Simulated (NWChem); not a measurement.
A series in which one site is exchanged, each optimised at PBE0/def2-SVP with NWChem, gas phase unless a solvent is named. This build's default masses of Se (78.918 u) and Br (79.917 u) are each other's, which moves their modes by up to 0.6 %. Some are not confirmed as minima by frequencies. def2 effective core potentials on I; no spin-orbit coupling.

A: CB(Cl)Cl (CH3BCl2; site = Cl)
B: BrB(C)Cl (CH₃BBrCl; site = Br)
C: CB(Cl)I (CH3BClI; site = I)

| quantity | A | B | C |
|---|---|---|---|
| dipole (D), PBE0/def2-SVP | … | 1.44 | 1.47 |
| orbital gap (eV), PBE0/def2-SVP | … | 7.03 | 6.04 |
| static polarisability, CAM-B3LYP/def2-SVPD (bohr³) | … | 61.7 | 75.2 |
| lowest singlet excitation, CAM-B3LYP/def2-SVPD, TDA (eV) | … | 5.59 | 4.81 |

Complete the blanks.


- dipole (D), PBE0/def2-SVP, A: 1.42
- orbital gap (eV), PBE0/def2-SVP, A: 7.80
- static polarisability, CAM-B3LYP/def2-SVPD (bohr³), A: 54.1
- lowest singlet excitation, CAM-B3LYP/def2-SVPD, TDA (eV), A: 6.20
